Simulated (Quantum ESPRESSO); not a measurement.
# Collinear magnetic orders of NdTlS2 with Quantum ESPRESSO

Wanted: the moments of NdTlS2 and the energy of each order that was tried.

Method: PBE; plane waves with SSSP 1.3 efficiency PBE potentials, no spin-orbit coupling, in Quantum ESPRESSO 7.5.

## Step 1: Starting point

The structure is trigonal, space group R-3m (No. 166). The conventional cell has a = 4.172 Å, b = 4.172 Å, c = 22.432 Å, α = 90.00°, β = 90.00°, γ = 120.00°. Nd has 6 S at 2.86 Å nearest. Nearest to Tl lie 6 S at 3.27 Å. Nearest to S lie 3 Nd at 2.86 Å and 3 Tl at 3.27 Å. Farther neighbours and most contacts between anions are not listed.

The cell comes from Materials Project 2023-11-01, a database of computed structures, and need not be the stable phase.

## Step 2: Run 1 (ferro +)

The signs are those of the starting moments on the seeded atoms, the atoms that are given a moment.

Contents of pw.in:

```
&CONTROL
  calculation = 'scf'
  prefix = 'pwscf'
  outdir = './tmp'
  pseudo_dir = './pseudo'
  disk_io = 'nowf'
  tprnfor = .true.
  tstress = .true.
/
&SYSTEM
  ibrav = 0
  celldm(1) = 8
  nat = 4
  ntyp = 3
  ecutwfc = 50
  ecutrho = 400
  nbnd = 29
  occupations = 'smearing'
  smearing = 'fd'
  degauss = 0.00734986
  nspin = 2
  starting_magnetization(1) = 0.2143
  starting_magnetization(2) = 0
  starting_magnetization(3) = 0
/
&ELECTRONS
  conv_thr = 4d-07
  electron_maxstep = 150
  mixing_beta = 0.3
/
ATOMIC_SPECIES
Nd    144.2420 Nd.paw.z_14.atompaw.wentzcovitch.v1.2.upf
Tl    204.3800 Tl_pbe_v1.2.uspp.F.UPF
S      32.0600 s_pbe_v1.4.uspp.F.UPF
CELL_PARAMETERS alat
   0.4927833448128    0.2845085967857    1.7662408893565
  -0.4927833448128    0.2845085967857    1.7662408893565
   0.0000000000000   -0.5690171935478    1.7662408893565
ATOMIC_POSITIONS crystal
Nd      0.0000000000    0.0000000000    0.0000000000
Tl      0.5000000000    0.5000000000    0.5000000000
S       0.7350149400    0.7350149400    0.7350149400
S       0.2649850600    0.2649850600    0.2649850600
K_POINTS automatic
6 6 6 0 0 0
```

On the command line:

```bash
OMP_NUM_THREADS=1 mpirun -n 4 pw.x -nk 4 -in pw.in > pw.out
```

The program printed:

```text
Program PWSCF v.7.5 starts

     file Nd.paw.z_14.atompaw.wentzcovitch.v1.2.upf: wavefunction(s)  6S 0P 5D 0D 0F renormalized
     Message from routine setup:
     using ibrav=0 with symmetry is DISCOURAGED, use correct ibrav instead

     K-points division:     npool     =       4
     Subspace diagonalization in iterative solution of the eigenvalue problem:

     G-vector sticks info
     --------------------
     sticks:   dense  smooth     PW     G-vecs:    dense   smooth      PW
     Sum        3603    1789    551               102719    36315    6179

     Using Slab Decomposition

     bravais-lattice index     =            0
     lattice parameter (alat)  =       8.0000  a.u.
     unit-cell volume          =     760.7160 (a.u.)^3
     number of atoms/cell      =            4
     number of atomic types    =            3
     number of electrons       =        39.00
     number of Kohn-Sham states=           29
     kinetic-energy cutoff     =      50.0000  Ry
     charge density cutoff     =     400.0000  Ry
     scf convergence threshold =      4.0E-07
     mixing beta               =       0.3000
     number of iterations used =            8  plain     mixing
     Exchange-correlation=  SLA  PW   PBX  PBC
                           (   1   4   3   4   0   0   0)

     celldm(1)=   8.000000  celldm(2)=   0.000000  celldm(3)=   0.000000
     celldm(4)=   0.000000  celldm(5)=   0.000000  celldm(6)=   0.000000

     crystal axes: (cart. coord. in units of alat)
               a(1) = (   0.492783   0.284509   1.766241 )
               a(2) = (  -0.492783   0.284509   1.766241 )
               a(3) = (   0.000000  -0.569017   1.766241 )

     reciprocal axes: (cart. coord. in units 2 pi/alat)
               b(1) = (  1.014645  0.585805  0.188725 )
               b(2) = ( -1.014645  0.585805  0.188725 )
               b(3) = ( -0.000000 -1.171611  0.188725 )

     PseudoPot. # 1 for Nd read from file:
     Nd.paw.z_14.atompaw.wentzcovitch.v1.2.upf
     Pseudo is Projector augmented-wave + core cor, Zval = 14.0
     Generated using ATOMPAW code
     Shape of augmentation charge: BESSEL
     Using radial grid of 1105 points,  8 beta functions with:
                l(1) =   0
                l(2) =   0
                l(3) =   1
                l(4) =   1
                l(5) =   2
                l(6) =   2
                l(7) =   3
                l(8) =   3
     Q(r) pseudized with 0 coefficients

     PseudoPot. # 2 for Tl read from file:
     Tl_pbe_v1.2.uspp.F.UPF
     Pseudo is Ultrasoft + core correction, Zval = 13.0
     Generated by new atomic code, or converted to UPF format
     Using radial grid of  899 points,  6 beta functions with:
                l(1) =   0
                l(2) =   0
                l(3) =   1
                l(4) =   1
                l(5) =   2
                l(6) =   2
     Q(r) pseudized with  6 coefficients,  rinner =    1.100   1.100   1.100
                                                       1.100   1.100

     PseudoPot. # 3 for S  read from file:
     s_pbe_v1.4.uspp.F.UPF
     Pseudo is Ultrasoft + core correction, Zval =  6.0
     Generated by new atomic code, or converted to UPF format
     Using radial grid of  907 points,  6 beta functions with:
                l(1) =   0
                l(2) =   0
                l(3) =   1
                l(4) =   1
                l(5) =   2
                l(6) =   2
     Q(r) pseudized with  8 coefficients,  rinner =    1.300   1.300   1.300
                                                       1.300   1.300

     atomic species   valence    mass     pseudopotential
     Nd               14.00   144.24200     Nd( 1.00)
     Tl               13.00   204.38000     Tl( 1.00)
     S                 6.00    32.06000     S ( 1.00)

     Starting magnetic structure
     atomic species   magnetization
     Nd              0.214
     Tl              0.000
     S               0.000

     12 Sym. Ops., with inversion, found

   Cartesian axes

     site n.     atom                  positions (alat units)
         1        Nd     tau(   1) = (   0.0000000   0.0000000   0.0000000  )
         2        Tl     tau(   2) = (   0.0000000   0.0000000   2.6493613  )
         3        S      tau(   3) = (   0.0000000   0.0000000   3.8946403  )
         4        S      tau(   4) = (  -0.0000000   0.0000000   1.4040823  )

     number of k points=    32  Fermi-Dirac smearing, width (Ry)=  0.0073
                       cart. coord. in units 2pi/alat
        k(    1) = (   0.0000000   0.0000000   0.0000000), wk =   0.0046296
        k(    2) = (  -0.0000000  -0.1952685   0.0314541), wk =   0.0277778
        k(    3) = (  -0.0000000  -0.3905369   0.0629082), wk =   0.0277778
        k(    4) = (   0.0000000   0.5858054  -0.0943624), wk =   0.0138889
        k(    5) = (  -0.1691074  -0.0976342   0.0629082), wk =   0.0277778
        [... 27 further k-points ...]

     Dense  grid:   102719 G-vectors     FFT dimensions: (  96,  96,  96)

     Smooth grid:    36315 G-vectors     FFT dimensions: (  72,  72,  72)

     Generating pointlists ...
     new r_m :   0.2782 (alat units)  2.2258 (a.u.) for type    1
     new r_m :   0.3182 (alat units)  2.5459 (a.u.) for type    2
     new r_m :   0.2782 (alat units)  2.2258 (a.u.) for type    3

     Initial potential from superposition of free atoms

     starting charge      38.9889, renormalised to      39.0000

     negative rho (up, down):  2.511E-02 2.512E-02
     Starting wfcs are   49 randomized atomic wfcs
     Checking if some PAW data can be deallocated...

     Self-consistent Calculation

     iteration #  1     ecut=    50.00 Ry     beta= 0.30
     Davidson diagonalization with overlap
     ethr =  1.00E-02,  avg # of iterations =  2.0

     negative rho (up, down):  2.516E-02 2.507E-02

     total energy              =    -730.82179617 Ry
     estimated scf accuracy    <       0.46031882 Ry

     total magnetization       =     3.08 Bohr mag/cell
     absolute magnetization    =     3.62 Bohr mag/cell

     iteration #  2     ecut=    50.00 Ry     beta= 0.30
     Davidson diagonalization with overlap
     ethr =  1.18E-03,  avg # of iterations =  2.5

     negative rho (up, down):  2.511E-02 2.502E-02

     total energy              =    -730.89841497 Ry
     estimated scf accuracy    <       0.20094208 Ry

     total magnetization       =     3.00 Bohr mag/cell
     absolute magnetization    =     3.21 Bohr mag/cell

     iteration #  3     ecut=    50.00 Ry     beta= 0.30
     Davidson diagonalization with overlap
     ethr =  5.15E-04,  avg # of iterations =  1.8

     negative rho (up, down):  2.508E-02 2.497E-02

     total energy              =    -730.94371636 Ry
     estimated scf accuracy    <       0.05400248 Ry

     total magnetization       =     3.00 Bohr mag/cell
     absolute magnetization    =     3.54 Bohr mag/cell

     [... further iterations left out ...]

     iteration # 22     ecut=    50.00 Ry     beta= 0.30
     Davidson diagonalization with overlap
     ethr =  8.21E-09,  avg # of iterations =  1.9

     negative rho (up, down):  2.486E-02 2.479E-02

     total energy              =    -730.97274510 Ry
     estimated scf accuracy    <       0.00000875 Ry

     total magnetization       =     3.00 Bohr mag/cell
     absolute magnetization    =     3.34 Bohr mag/cell

     iteration # 23     ecut=    50.00 Ry     beta= 0.30
     Davidson diagonalization with overlap
     ethr =  8.21E-09,  avg # of iterations =  2.4

     negative rho (up, down):  2.486E-02 2.479E-02

     total energy              =    -730.97275361 Ry
     estimated scf accuracy    <       0.00000236 Ry

     total magnetization       =     3.00 Bohr mag/cell
     absolute magnetization    =     3.34 Bohr mag/cell

     iteration # 24     ecut=    50.00 Ry     beta= 0.30
     Davidson diagonalization with overlap
     ethr =  6.05E-09,  avg # of iterations =  3.0

     negative rho (up, down):  2.486E-02 2.478E-02

     total energy              =    -730.97275746 Ry
     estimated scf accuracy    <       0.00000067 Ry

     total magnetization       =     3.00 Bohr mag/cell
     absolute magnetization    =     3.34 Bohr mag/cell

     iteration # 25     ecut=    50.00 Ry     beta= 0.30
     Davidson diagonalization with overlap
     ethr =  1.72E-09,  avg # of iterations =  4.7

     negative rho (up, down):  2.486E-02 2.479E-02

     Magnetic moment per site  (integrated on atomic sphere of radius R)
     atom   1 (R=0.278)  charge= 11.0023  magn=  3.0525
     atom   2 (R=0.318)  charge= 11.4188  magn= -0.0064
     atom   3 (R=0.278)  charge=  5.1924  magn= -0.0703
     atom   4 (R=0.278)  charge=  5.1924  magn= -0.0703

     End of self-consistent calculation

     [... lines left out ...]
     the Fermi energy is     7.4306 ev

!    total energy              =    -730.97276871 Ry
     estimated scf accuracy    <       0.00000017 Ry
     smearing contrib. (-TS)   =      -0.01297474 Ry
     internal energy E=F+TS    =    -730.95979398 Ry

     The total energy is F=E-TS. E is the sum of the following terms:
     one-electron contribution =     -64.23028563 Ry
     hartree contribution      =      58.49674338 Ry
     xc contribution           =     -93.15587597 Ry
     ewald contribution        =    -202.32283931 Ry
     one-center paw contrib.   =    -429.74753645 Ry

     total magnetization       =     3.00 Bohr mag/cell
     absolute magnetization    =     3.34 Bohr mag/cell

     convergence has been achieved in  25 iterations

     negative rho (up, down):  2.486E-02 2.479E-02

     Forces acting on atoms (cartesian axes, Ry/au):

     atom    1 type  1   force =    -0.00000000    0.00000000    0.00000000
     atom    2 type  2   force =     0.00000000    0.00000000    0.00000000
     atom    3 type  3   force =    -0.00000000   -0.00000000   -0.00853194
     atom    4 type  3   force =    -0.00000000   -0.00000000    0.00853194

     Total force =     0.012066     Total SCF correction =     0.000191

     Computing stress (Cartesian axis) and pressure

     negative rho (up, down):  2.486E-02 2.479E-02
          total   stress  (Ry/bohr**3)                   (kbar)     P=       -4.14
  -0.00002235   0.00000000  -0.00000000           -3.29        0.00       -0.00
   0.00000000  -0.00002235   0.00000000            0.00       -3.29        0.00
  -0.00000000   0.00000000  -0.00003982           -0.00        0.00       -5.86

=------------------------------------------------------------------------------=
   JOB DONE.
=------------------------------------------------------------------------------=
```

The job ended after 7.5 min (4 MPI ranks of Intel Xeon Platinum 8175M at 2.50GHz (Skylake/Cascade Lake), shared host; peak memory 1.8 GiB).

Spin moment in the atom's sphere by atom:

```tsv
atom	spin moment in the atom's sphere (μB)
Nd1	3.05
Tl2	-0.01
S3	-0.07
S4	-0.07
```

Read from the output:

```
smearing term TS       : 0.1765 eV
pressure               : -0.4145 GPa
magnetization          : 3.003 μB
absolute magnetization : 3.339 μB
final state            : ferromagnetic
```

Spin density in the ac plane of the conventional cell at fractional y = 0.000, with atoms of Nd and Tl and S within 0.2 Å of it.

Ten even steps from '_' (0.0 e/Å³) to '@' (2.4 e/Å³), each cell a mean:
```
**==..__________________::++
____________________________
____________________________
____________________________
____________________________
____________________________
____________________________
____________________________
____________________________
____________________________
____________________________
____________________________
____________________________
____________________________
____________________________
____________________________
____________________________
____________________________
____________________________
____________________________
____________________________
____________________________
____________________________
@@**::__________________--%%
```
Columns run along a (4.2 Å), rows up along c (22.4 Å), edges of the conventional cell, whose origin can differ from the input's. Atoms in or near the plane, at fractional coordinates: Nd at (0.00, 0.00), Tl at (0.00, 0.50), S at (0.00, 0.74), S at (0.00, 0.26).

Valence density in the ac plane of the conventional cell at fractional y = 0.000, with atoms of Nd and Tl and S within 0.2 Å of it. It is the smooth field of the valence electrons, not physical close to the nuclei.

Ten steps, logarithmic in the rise over the least value, from '_' (0.0 e/Å³) to '@' (4.1 e/Å³), each cell a mean:
```
@@@@##++--::::::::--==**%%@@
--::::::----====----::::::--
______....::----::::....____
______..::--------::....____
::::....::::------::::..::::
****++==--::......::--++****
******++==::....::--==**##**
++====------------------==++
........::--======--::......
____..::::--======--::....__
====--::::::::::::::::::--==
%%@@%%++--....__..::==##@@@@
%%@@##++--........::==**%%@@
----::::::::----::::::::::--
____....::--======--::..____
......::::--======--::......
++++++==--------------==++++
******++==::......--==**##**
**++++--::........::--==++**
........::--------::::......
______..::::------::..______
______..::::------::....____
====--::------==----::----==
@@@@%%**--::::::::--==##@@@@
```
Columns run along a (4.2 Å), rows up along c (22.4 Å), edges of the conventional cell, whose origin can differ from the input's. Atoms in or near the plane, at fractional coordinates: Nd at (0.00, 0.00), Tl at (0.00, 0.50), S at (0.00, 0.74), S at (0.00, 0.26).

## Step 3: Run 2 (antiferro q=(0,0,1/2) +−)

This order needs a doubled cell of 8 atoms. The wavevector q is in fractions of the reciprocal vectors of the crystal's primitive cell, as the cells of these inputs are built from it; moments change sign between cells as cos(2π q·R).

Contents of pw.in:

```
&CONTROL
  calculation = 'scf'
  prefix = 'pwscf'
  outdir = './tmp'
  pseudo_dir = './pseudo'
  disk_io = 'nowf'
  tprnfor = .true.
  tstress = .true.
/
&SYSTEM
  ibrav = 0
  celldm(1) = 8
  nat = 8
  ntyp = 4
  ecutwfc = 50
  ecutrho = 400
  nbnd = 51
  occupations = 'smearing'
  smearing = 'fd'
  degauss = 0.00734986
  nspin = 2
  starting_magnetization(1) = 0.2143
  starting_magnetization(2) = -0.2143
  starting_magnetization(3) = 0
  starting_magnetization(4) = 0
/
&ELECTRONS
  conv_thr = 8d-07
  electron_maxstep = 150
  mixing_beta = 0.3
/
ATOMIC_SPECIES
Nd1   144.2420 Nd.paw.z_14.atompaw.wentzcovitch.v1.2.upf
Nd2   144.2420 Nd.paw.z_14.atompaw.wentzcovitch.v1.2.upf
Tl    204.3800 Tl_pbe_v1.2.uspp.F.UPF
S      32.0600 s_pbe_v1.4.uspp.F.UPF
CELL_PARAMETERS alat
   0.4927833448128    0.2845085967857    1.7662408893565
  -0.4927833448128    0.2845085967857    1.7662408893565
   0.0000000000000   -1.1380343870957    3.5324817787130
ATOMIC_POSITIONS crystal
Nd1     0.0000000000    0.0000000000    0.0000000000
Nd2     0.0000000000    0.0000000000    0.5000000000
Tl      0.5000000000    0.5000000000    0.2500000000
Tl      0.5000000000    0.5000000000    0.7500000000
S       0.7350149400    0.7350149400    0.3675074700
S       0.7350149400    0.7350149400    0.8675074700
S       0.2649850600    0.2649850600    0.1324925300
S       0.2649850600    0.2649850600    0.6324925300
K_POINTS automatic
6 6 3 0 0 0
```

The program printed:

```text
     [... lines left out ...]
Program PWSCF v.7.5 starts
     [... lines left out ...]
     number of atoms/cell      =            8
     [... lines left out ...]
     number of electrons       =        78.00
     number of Kohn-Sham states=           51
     kinetic-energy cutoff     =      50.0000  Ry
     charge density cutoff     =     400.0000  Ry
     scf convergence threshold =      8.0E-07
     [... lines left out ...]
      4 Sym. Ops., with inversion, found
     [... lines left out ...]
     number of k points=    34  Fermi-Dirac smearing, width (Ry)=  0.0073
     [... lines left out ...]
     iteration # 28     ecut=    50.00 Ry     beta= 0.30
     [... lines left out ...]
[key lines of the parts left out:]
total energy              =   -1461.91802675 Ry
total magnetization       =     0.16 Bohr mag/cell
```

The job ended after 49 min (4 MPI ranks; peak memory 3.6 GiB).

Residual by cycle:

cycle, log10 residual and a bar from the least value:
```
        1        1.2 ####################
        3        2.2 ##############################
        6        1.6 #########################
        8        2.2 #############################
       10        1.2 #####################
       13       -0.6 ####
       15        1.7 #########################
       18       -0.7 ####
       20       -0.2 ########
       22       -0.2 #######
       25       -1.0 
       27       -0.9 ##
```

The run was cut off at its time limit.

After 27 cycles the residual stands at 0.14.

## Step 4: What came out

| Quantity | Value |
| --- | --- |
| state of the parallel start | ferromagnetic (from ferro +) |
| largest site moment | 3.05 μB |

What this shows: No opposed start converged, so the orders are not ranked. Open 4f shells have many stationary orbital fillings, so the state need not be the lowest, and spin-only moments miss the orbital part. Without a U the 4f states are treated as itinerant, which they seldom are. Energies are free energies at an electronic temperature of 1160 K, which lowers moments and differences where the moments are itinerant.

[Logs and program files are shortened in this print: banners, set-up blocks, solver, clock and traceback lines can be left out without a mark of their own.]

[Logs are printed without paths, hosts, clocks, repeated set-up lines and the standing remarks that a program may print on its own settings, such as how far it seeks lower states.]

[Hosts, paths, dates, database ids (printed as entryN), source tags and the programs' standing remarks are cut or masked in the printed files.]

[Where a cell is said to come from a database of computed structures, the database is the Materials Project.]
